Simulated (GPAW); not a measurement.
## C/Al(111): work function by functional and basis

Aim: the work function of both faces of C/Al(111), and its spread over functionals and bases.

Program: GPAW 26.7.0. Level of theory: GPAW, PAW setups; slab in vacuum, relaxation, in the first sound run; inputs show where later runs differ. Results are calculated unless marked as measured.

This is a report of a sequence of runs, with most program output left out.

**1. The starting structure**

The cell holds 5 atoms: 4 Al and 1 C. Its edges and angles: a = 2.864 Å, b = 2.864 Å, c = 26.985 Å, α = 90.0°, β = 90.0°, γ = 60.0°. Vacuum lies along c.

**2. Relaxation**

The atoms are relaxed first, since the surface dipole, and with it the work function, follows the positions of the outer layers. The lowest 2 atoms are held at bulk positions and keep their forces.

run.py reads:

```python
import json
import numpy as np
from ase import Atoms
from ase.constraints import FixAtoms
from ase.optimize import BFGS
from gpaw import GPAW, PW

slab = Atoms(
    ['Al', 'Al', 'Al', 'Al', 'C'],
    positions=[
        [0.00000, 0.00000, 9.00000],
        [1.43189, 0.82670, 11.33827],
        [2.86378, 1.65341, 13.67654],
        [0.00000, 0.00000, 16.01481],
        [0.00000, 0.00000, 17.98481]],
    cell=[[2.86378, 0.0, 0.0], [1.43189, 2.48011, 0.0], [0.0, 0.0, 26.98481]],
    pbc=[True, True, False])

slab.calc = GPAW(mode=PW(500), xc='PBE', kpts={'size': (13, 13, 1), 'gamma': True},
                 occupations={'name': 'fermi-dirac', 'width': 0.1}, nbands='200%',
                 convergence={'density': 1e-05}, maxiter=200,
                 poissonsolver={'dipolelayer': 'xy'},
                 symmetry={'tolerance': 1e-3, 'extra_ids': [1, 1, 0, 0, 0]}, txt='slab.txt')
result = {}
slab.set_constraint(FixAtoms([0, 1]))
path = []
opt = BFGS(slab, maxstep=0.2)
opt.attach(lambda: path.append((slab.get_potential_energy(), slab.positions.tolist(), slab.get_forces().tolist())))
result['relaxed'] = bool(opt.run(fmax=0.03, steps=40))
result['path'] = path
energy = slab.get_potential_energy()
fermi = slab.calc.get_fermi_level()
v = slab.calc.get_electrostatic_potential().mean((0, 1)) - fermi
n = slab.calc.get_pseudo_density().mean((0, 1))
L = slab.cell[2, 2]
z = np.arange(len(v)) * L / len(v)
low, high = slab.positions[:, 2].min(), slab.positions[:, 2].max()
below, above = np.interp([low - 6.8, high + 6.8], z, v)
slopes = [np.interp(x, z, np.gradient(v, z)) for x in (low - 6.8, high + 6.8)]
eps = np.array([[slab.calc.get_eigenvalues(k, s) for k in range(len(slab.calc.get_ibz_k_points()))]
                for s in range(slab.calc.get_number_of_spins())]) - fermi
top, bottom = eps[eps < 0].max(), eps[eps > 0].min()
dipole = slab.get_dipole_moment()[2]
print(f'energy {energy:.4f} eV, Fermi level {fermi:.4f} eV, dipole {dipole:.5f} e A')
print(f'potential 6.8 A off the faces, from the Fermi level: lower {below:.4f} eV, upper {above:.4f} eV')
print(f'slope of the potential there: lower {slopes[0]:.5f}, upper {slopes[1]:.5f} eV/A')
print(f'nearest levels on the mesh: {top:.4f} and {bottom:.4f} eV')
print('magnetic moment', round(slab.get_magnetic_moment(), 3))
result.update(energy=energy, fermi=fermi, dipole=dipole, below=below, above=above, slopes=slopes, edges=[top, bottom],
              z=z.tolist(), v=v.tolist(), n=n.tolist(), positions=slab.positions.tolist(),
              forces=slab.get_forces(apply_constraint=False).tolist(), moments=slab.get_magnetic_moments().tolist())
json.dump(result, open('result.json', 'w'))
```

On the command line:

```bash
$ OMP_NUM_THREADS=1 OPENBLAS_NUM_THREADS=1 python run.py
```

The job ended after 1.8 min (1 thread of Arm Neoverse V2, shared host; peak memory 0.22 GiB).

The steps of the relaxation:

| step | energy less that of the first step (eV) | largest force (eV/Å) |
| --- | --- | --- |
| 1 | 0.0000 | 0.3133 |
| 2 | -0.0021 | 0.2119 |
| 3 | -0.0035 | 0.0355 |
| 4 | -0.0036 | 0.0274 |

The atoms that moved most (Å):

```csv
atom,dx,dy,dz,length
C5,0.000,0.000,0.014,0.014
Al4,0.000,0.000,-0.012,0.012
```

The relaxed structure:

```cif
data_structure
_symmetry_space_group_name_H-M 'P 1'
_symmetry_Int_Tables_number 1
_cell_length_a 2.8638
_cell_length_b 2.8638
_cell_length_c 26.9848
_cell_angle_alpha 90.000
_cell_angle_beta 90.000
_cell_angle_gamma 60.000
_cell_volume 191.66
loop_
_atom_site_label
_atom_site_type_symbol
_atom_site_fract_x
_atom_site_fract_y
_atom_site_fract_z
_atom_site_occupancy
Al1 Al 0.00000 0.00000 0.33352 1
Al2 Al 0.33333 0.33333 0.42017 1
Al3 Al 0.66666 0.66667 0.50691 1
Al4 Al 0.00000 0.00000 0.59303 1
C5 C 0.00000 0.00000 0.66700 1
```

Numbers from this step:

```
dipole along the normal                    : -0.1274 e·Å
levels nearest the Fermi level on the mesh : -0.03634, 0.04356 eV from the Fermi level
upper work function                        : 7.473 eV
lower work function                        : 4.226 eV
```

The electrostatic potential energy of an electron (without an applied field's), less the Fermi level, planar mean oscillates, so the rows of the table below give means over windows of 2.31 Å about each position, cut where the curve ends. Its maxima inside the range that stand out by 2 % of the span (Å: eV): 10.2: -0.446, 12.5: -0.387, 14.8: -0.413, 17.2: 1.66, 26.4: 7.47. Its minima: 9.0: -15.7, 11.4: -15.8, 13.7: -15.8, 16.0: -15.8, 18.0: -10.6.

Table of electrostatic potential energy of an electron (without an applied field's), less the Fermi level, planar mean by z; means over each step:

```
z (Å)  electrostatic potential energy of an electron (without an applied field's), less the Fermi level, planar mean (eV)
 1.16                                                                                                                4.36
 3.46                                                                                                                4.23
 5.77                                                                                                                4.17
 8.08                                                                                                               -3.69
10.39                                                                                                               -6.95
12.70                                                                                                               -6.91
15.01                                                                                                               -6.97
17.32                                                                                                               -4.26
19.63                                                                                                                6.53
21.94                                                                                                                7.47
24.25                                                                                                                7.47
26.56                                                                                                                7.36
```

Table of pseudo valence density, planar mean by z:

z (Å), pseudo valence density, planar mean (e/Å³) and a bar:
```
      4.5      0.000 
      5.0      0.000 
      5.5      0.000 
      6.0      0.001 
      6.5      0.004 
      7.0      0.013 #
      7.5      0.041 ###
      8.0      0.106 ########
      8.5      0.185 ##############
      9.0      0.149 ############
      9.5      0.197 ###############
     10.0      0.178 ##############
     10.5      0.187 ###############
     11.0      0.187 ###############
     11.5      0.159 ############
     12.0      0.196 ###############
     12.5      0.177 ##############
     13.0      0.193 ###############
     13.5      0.161 ############
     14.0      0.184 ##############
     14.5      0.189 ###############
     15.0      0.181 ##############
     15.5      0.197 ###############
     16.0      0.130 ##########
     16.5      0.181 ##############
     17.0      0.202 ################
     17.5      0.330 ##########################
     18.0      0.387 ##############################
     18.5      0.286 ######################
     19.0      0.078 ######
     19.5      0.015 #
     20.0      0.003 
     20.5      0.001 
     21.0      0.000 
     21.5      0.000
```

The relaxation lowered the energy of the cell by 0.00357 eV (energies extrapolated to zero smearing; the optimiser's log prints free energies). The largest force left on a free atom is 0.027 eV/Å.

**3. Plane waves, PBE**

With the geometry fixed, the planar mean of the potential gives the vacuum level on each side.

This step: GPAW, PAW setups; slab in vacuum (GPAW 26.7.0).

Edit run.py of step 2 so:

```diff
@@ -3,4 +3,2 @@
 from ase import Atoms
-from ase.constraints import FixAtoms
-from ase.optimize import BFGS
 from gpaw import GPAW, PW
@@ -12,5 +10,5 @@
         [1.43189, 0.82670, 11.33827],
-        [2.86378, 1.65341, 13.67654],
-        [0.00000, 0.00000, 16.01481],
-        [0.00000, 0.00000, 17.98481]],
+        [2.86378, 1.65341, 13.67876],
+        [0.00000, -0.00000, 16.00288],
+        [0.00000, 0.00000, 17.99897]],
     cell=[[2.86378, 0.0, 0.0], [1.43189, 2.48011, 0.0], [0.0, 0.0, 26.98481]],
@@ -22,10 +20,4 @@
                  poissonsolver={'dipolelayer': 'xy'},
-                 symmetry={'tolerance': 1e-3, 'extra_ids': [1, 1, 0, 0, 0]}, txt='slab.txt')
+                 symmetry={'tolerance': 1e-3}, txt='slab.txt')
 result = {}
-slab.set_constraint(FixAtoms([0, 1]))
-path = []
-opt = BFGS(slab, maxstep=0.2)
-opt.attach(lambda: path.append((slab.get_potential_energy(), slab.positions.tolist(), slab.get_forces().tolist())))
-result['relaxed'] = bool(opt.run(fmax=0.03, steps=40))
-result['path'] = path
 energy = slab.get_potential_energy()
```

Run time: 38 s. Hardware: 1 thread; peak memory 0.22 GiB.

Numbers from this step:

```yaml
levels_nearest_the_fermi_level_on_the_mesh: -0.03633, 0.04356 eV from the Fermi level
```

The electrostatic potential energy of an electron (without an applied field's), less the Fermi level, planar mean oscillates, so the rows of the table below give means over windows of 2.31 Å about each position, cut where the curve ends. Its maxima inside the range that stand out by 2 % of the span (Å: eV): 10.2: -0.446, 12.5: -0.387, 14.8: -0.413, 17.2: 1.66, 25.6: 7.47. Its minima: 9.0: -15.7, 11.4: -15.8, 13.7: -15.8, 16.0: -15.8, 18.0: -10.6.

Electrostatic potential energy of an electron (without an applied field's), less the Fermi level, planar mean against z; means over each step:

(Unchanged from step 2.)

Pseudo valence density, planar mean against z:

z (Å), pseudo valence density, planar mean (e/Å³) and a bar:
```
      4.5      0.000 
      5.0      0.000 
      5.5      0.000 
      6.0      0.001 
      6.5      0.004 
      7.0      0.013 #
      7.5      0.041 ###
      8.0      0.106 ########
      8.5      0.185 ##############
      9.0      0.149 ############
      9.5      0.197 ###############
     10.0      0.178 ##############
     10.5      0.187 ###############
     11.0      0.187 ###############
     11.5      0.159 ############
     12.0      0.196 ###############
     12.5      0.177 ##############
     13.0      0.193 ###############
     13.5      0.161 ############
     14.0      0.184 ##############
     14.5      0.189 ###############
     15.0      0.181 ##############
     15.5      0.197 ###############
     16.0      0.130 ##########
     16.5      0.181 ##############
     17.0      0.202 ################
     17.5      0.330 ##########################
     18.0      0.387 ##############################
     18.5      0.286 ######################
     19.0      0.078 ######
     19.5      0.015 #
     20.0      0.003 
     20.5      0.001 
     21.0      0.000 
     21.5      0.000
```

Force by atom:

| atom | x (eV/Å) | y (eV/Å) | z (eV/Å) | size |
| --- | --- | --- | --- | --- |
| Al1 | 0.0000 | 0.0000 | -0.0970 | 0.0970 |
| Al2 | 0.0000 | 0.0000 | 0.0375 | 0.0375 |
| Al3 | 0.0000 | 0.0000 | 0.0074 | 0.0074 |
| Al4 | 0.0000 | 0.0000 | 0.0274 | 0.0274 |
| C5 | 0.0000 | 0.0000 | 0.0233 | 0.0233 |

The potential is flat to 4.9e-5 eV/Å where it is read, so the vacuum is wide enough.

**4. Self-consistent run: xc = "RPBE"**

The same geometry under RPBE, to see how far the functional moves the levels against the vacuum.

Edit run.py of step 3 so:

```diff
@@ -16,3 +16,3 @@
 
-slab.calc = GPAW(mode=PW(500), xc='PBE', kpts={'size': (13, 13, 1), 'gamma': True},
+slab.calc = GPAW(mode=PW(500), xc='RPBE', kpts={'size': (13, 13, 1), 'gamma': True},
                  occupations={'name': 'fermi-dirac', 'width': 0.1}, nbands='200%',
```

The job ended after 38 s (1 thread; peak memory 0.22 GiB).

This step gave:

- dipole along the normal: -0.1266 e·Å
- levels nearest the Fermi level on the mesh: -0.03787, 0.04847 eV from the Fermi level
- upper work function: 7.376 eV
- lower work function: 4.149 eV

The electrostatic potential energy of an electron (without an applied field's), less the Fermi level, planar mean oscillates, so the rows of the table below give means over windows of 2.31 Å about each position, cut where the curve ends. Its maxima inside the range that stand out by 2 % of the span (Å: eV): 10.2: -0.530, 12.5: -0.468, 14.8: -0.494, 17.2: 1.58, 26.0: 7.38. Its minima: 9.0: -15.8, 11.4: -16.0, 13.7: -16.0, 16.0: -15.9, 18.0: -10.7.

Electrostatic potential energy of an electron (without an applied field's), less the Fermi level, planar mean against z; means over each step:

| z (Å) | electrostatic potential energy of an electron (without an applied field's), less the Fermi level, planar mean (eV) |
| --- | --- |
| 1.16 | 4.28 |
| 3.46 | 4.15 |
| 5.77 | 4.09 |
| 8.08 | -3.78 |
| 10.39 | -7.05 |
| 12.70 | -7.01 |
| 15.01 | -7.07 |
| 17.32 | -4.36 |
| 19.63 | 6.44 |
| 21.94 | 7.38 |
| 24.25 | 7.38 |
| 26.56 | 7.26 |

The pseudo valence density, planar mean oscillates, so the rows of the table below give means over windows of 1 Å about each position, cut where the curve ends. Its maxima inside the range that stand out by 2 % of the span (Å: e/Å³): 8.5: 0.184, 9.4: 0.196, 10.8: 0.200, 12.0: 0.198, 13.1: 0.198, 14.3: 0.200, 15.4: 0.199, 17.7: 0.391. Its minima: 9.1: 0.146, 10.2: 0.178, 11.4: 0.141, 12.5: 0.178, 13.7: 0.141, 14.8: 0.180, 16.0: 0.130.

Pseudo valence density, planar mean against z; means over each step:

| z (Å) | pseudo valence density, planar mean (e/Å³) |
| --- | --- |
| 4 | 1.1e-5 |
| 5 | 1.2e-4 |
| 6 | 0.00139 |
| 7 | 0.0160 |
| 8 | 0.110 |
| 9 | 0.171 |
| 10 | 0.185 |
| 11 | 0.176 |
| 12 | 0.185 |
| 13 | 0.185 |
| 14 | 0.176 |
| 15 | 0.187 |
| 16 | 0.162 |
| 17 | 0.223 |
| 18 | 0.369 |
| 19 | 0.103 |
| 20 | 0.00467 |
| 21 | 2.0e-4 |
| 22 | 8.0e-6 |

Force by atom:

```
atom  x (eV/Å)  y (eV/Å)  z (eV/Å)   size
 Al1     0.000     0.000    -0.163  0.163
 Al2     0.000     0.000     0.038  0.038
 Al3     0.000     0.000     0.005  0.005
 Al4     0.000     0.000    -0.053  0.053
  C5     0.000     0.000     0.172  0.172
```

The upper face's work function is 7.376 eV, against 7.473 eV in the first plane-wave PBE run at this geometry.

**5. Self-consistent run: xc = "revPBE"**

The same geometry under revPBE, to see how far the functional moves the levels against the vacuum.

Edit run.py of step 4 so:

```diff
@@ -16,3 +16,3 @@
 
-slab.calc = GPAW(mode=PW(500), xc='RPBE', kpts={'size': (13, 13, 1), 'gamma': True},
+slab.calc = GPAW(mode=PW(500), xc='revPBE', kpts={'size': (13, 13, 1), 'gamma': True},
                  occupations={'name': 'fermi-dirac', 'width': 0.1}, nbands='200%',
```

Run time: 37 s. Hardware: 1 thread; peak memory 0.22 GiB.

This step gave:

```yaml
dipole_along_the_normal: -0.1267 e·Å
levels_nearest_the_fermi_level_on_the_mesh: -0.03778, 0.04736 eV from the Fermi level
upper_work_function: 7.379 eV
lower_work_function: 4.150 eV
```

The upper face's work function is 7.379 eV, against 7.473 eV in the first plane-wave PBE run at this geometry.

**6. Self-consistent run: xc = "vdW-DF2"**

The same geometry under vdW-DF2, to see how far the functional moves the levels against the vacuum (the van der Waals functionals take revPBE setups).

Edit run.py of step 5 so:

```diff
@@ -16,3 +16,3 @@
 
-slab.calc = GPAW(mode=PW(500), xc='revPBE', kpts={'size': (13, 13, 1), 'gamma': True},
+slab.calc = GPAW(mode=PW(500), xc='vdW-DF2', kpts={'size': (13, 13, 1), 'gamma': True},
                  occupations={'name': 'fermi-dirac', 'width': 0.1}, nbands='200%',
```

The job ended after 55 s (1 thread; peak memory 0.38 GiB).

Numbers from this step:

* dipole along the normal: -0.1398 e·Å
* levels nearest the Fermi level on the mesh: -0.04512, 0.05932 eV from the Fermi level
* upper work function: 7.959 eV
* lower work function: 4.397 eV

The electrostatic potential energy of an electron (without an applied field's), less the Fermi level, planar mean oscillates, so the rows of the table below give means over windows of 2.36 Å about each position, cut where the curve ends. Its maxima inside the range that stand out by 2 % of the span (Å: eV): 10.2: -0.490, 12.5: -0.423, 14.8: -0.448, 17.3: 1.56, 25.3: 7.96. Its minima: 9.0: -15.6, 11.4: -15.8, 13.7: -15.8, 16.0: -15.7, 18.0: -10.4.

The electrostatic potential energy of an electron (without an applied field's), less the Fermi level, planar mean by z; means over each step:

z (Å), electrostatic potential energy of an electron (without an applied field's), less the Fermi level, planar mean (eV) and a bar from the least value:
```
     1.18        4.5 #######################
     3.54        4.4 #######################
     5.90        4.3 #######################
     8.26       -4.7 #####
    10.62       -7.0 
    12.98       -7.0 
    15.34       -7.0 
    17.70       -1.9 ##########
    20.06        7.7 #############################
    22.42        8.0 ##############################
    24.78        8.0 ##############################
```

The upper face's work function is 7.959 eV, against 7.473 eV in the first plane-wave PBE run at this geometry.

**7. Self-consistent run: xc = "LDA"**

The same geometry under LDA, to see how far the functional moves the levels against the vacuum.

Edit run.py of step 6 so:

```diff
@@ -16,3 +16,3 @@
 
-slab.calc = GPAW(mode=PW(500), xc='vdW-DF2', kpts={'size': (13, 13, 1), 'gamma': True},
+slab.calc = GPAW(mode=PW(500), xc='LDA', kpts={'size': (13, 13, 1), 'gamma': True},
                  occupations={'name': 'fermi-dirac', 'width': 0.1}, nbands='200%',
```

Elapsed: 36 s, on 1 thread; peak memory 0.21 GiB.

Numbers from this step:

```yaml
dipole_along_the_normal: -0.1292 e·Å
levels_nearest_the_fermi_level_on_the_mesh: -0.03013, 0.02931 eV from the Fermi level
upper_work_function: 7.687 eV
lower_work_function: 4.396 eV
```

The upper face's work function is 7.687 eV, against 7.473 eV in the first plane-wave PBE run at this geometry.

(Continued in part 2 of 2.)

[Logs are printed without paths, hosts, clocks, repeated set-up lines and the standing remarks that a program may print on its own settings, such as how far it seeks lower states.]

[Hosts, paths, dates, database ids (printed as entryN), source tags and the programs' standing remarks are cut or masked in the printed files.]
